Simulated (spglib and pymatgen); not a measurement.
# LaAl$_{2}$ structure problem

The cell below is in an arbitrary setting: basis, origin, orientation and order of atoms are not standard.

```xyz
12
Lattice="1.8699 8.1325 5.4300 -4.7526 2.4787 -2.0756 -4.9814 -12.6415 -3.6901" Properties=species:S:1:pos:R:3 pbc="T T T"
Al    -4.6562     0.0327    -0.3373
Al    -3.0005     1.4461     1.5391
Al    -7.8675    -3.6353    -1.3438
Al    -5.5911    -4.0336    -3.0523
Al    -6.3118    -1.3808    -2.2137
Al    -3.2148    -5.2729    -2.0145
Al    -6.4262    -8.9409    -3.0210
Al    -2.2798    -1.2067     0.7005
La    -4.8685    -3.2944     0.1553
La    -8.1798    -6.1213    -3.5975
La    -1.1325     6.1867     2.9229
La    -4.4438     3.3598    -0.8299
```

Q: Determine the space group and list the independent atoms.

A: Cubic, point group m-3m, Pearson symbol cF24, cubic Laves (MgCu2 type) structure; the primitive cell holds 6 atoms. Sites, in one of the equivalent choices of origin:

Space group Fd-3m, origin choice 1 (No. 227); a = b = c = 8.129 Å, α = β = γ = 90.00°

```tsv
atom	site	symmetry	x	y	z
La	8a	-43m	0.0000	0.0000	0.0000
Al	16d	.-3m	0.6250	0.6250	0.6250
```

The structure is the DFT-relaxed one (GGA, GGA+U or r2SCAN) of Materials Project entry mp-2694. Analysis: spglib and pymatgen, 0.01 Å.
